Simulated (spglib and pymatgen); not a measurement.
Na2PdF4 in P2₁/c

```cif
data_F8Na4Pd2
_chemical_formula_sum 'Na4 Pd2 F8'
_space_group_name_H-M_alt 'P21/c'
_space_group_IT_number 14
_space_group_name_Hall '-P 2ybc'
_cell_length_a 3.36995
_cell_length_b 5.56584
_cell_length_c 9.90363
_cell_angle_alpha 90.000
_cell_angle_beta 93.892
_cell_angle_gamma 90.000
loop_
_atom_site_label
_atom_site_type_symbol
_atom_site_symmetry_multiplicity
_atom_site_Wyckoff_symbol
_atom_site_fract_x
_atom_site_fract_y
_atom_site_fract_z
_atom_site_occupancy
Na1 Na 4 e 0.71854 0.45511 0.15135 1
Pd1 Pd 2 a 0.00000 0.00000 0.00000 1
F1 F 4 e 0.21628 0.17917 0.16215 1
F2 F 4 e 0.21421 0.69217 0.07401 1
```

Do the factor-group analysis of the Γ-point phonons.

Point group 2/m, 14 atoms in the primitive cell, 42 modes. Γ = 9Ag + 9Bg + 12Au + 12Bu. Acoustic: Au + 2Bu. IR active: 11Au + 10Bu. Raman active: 9Ag + 9Bg. Silent: none. (Labels as in phonopy's character tables, standard setting.)

Coordinates from mp-3622 of the Materials Project (computed, not measured). (spglib and pymatgen; tolerance 0.01 Å.)
